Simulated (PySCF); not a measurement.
Gas-phase reaction: InHCl2 + H2O → InH2Cl + HOCl

Method: PySCF energies (xtb for GFN2) plus ideal-gas RRHO corrections (1 bar). † marks an energy on the PBE0/def2-TZVP geometry and frequencies; other levels use their own. CCSD(T) freezes the core. All species are closed-shell singlets. In: scalar-relativistic def2 core potential, no spin-orbit coupling. InHCl2, InH2Cl: computed as isolated molecules; such fragments, hydroxides, amides, oligomers or adducts are transient or little studied in the gas. CCSD(T) isn't extrapolated to the basis-set limit; its ΔH°(298 K) is 356.7 kJ in def2-SVP and 352.8 kJ in def2-TZVPP. The harmonic model lacks anharmonicity and excited electronic states, which grow with temperature; levels with a mode under 35 cm⁻¹ are left out. Soft modes under 120 cm⁻¹ make the harmonic entropy rough for InHCl2.

```tsv
level	ΔE electronic, kJ	ΔH°(298 K), kJ	ΔS°(298 K), J/K	ΔG°(800 K), kJ
CCSD(T)/def2-TZVPP†	364	353	10	346
GFN2-xTB	309	297	8	291
PBE/def2-TZVP†	337	326	10	319
PBE0/def2-TZVP	354	343	10	336
r2SCAN/def2-TZVP†	357	345	10	338
```
ΔH° is lowest at GFN2-xTB and highest at CCSD(T)/def2-TZVPP†. No reference value is set beside these.
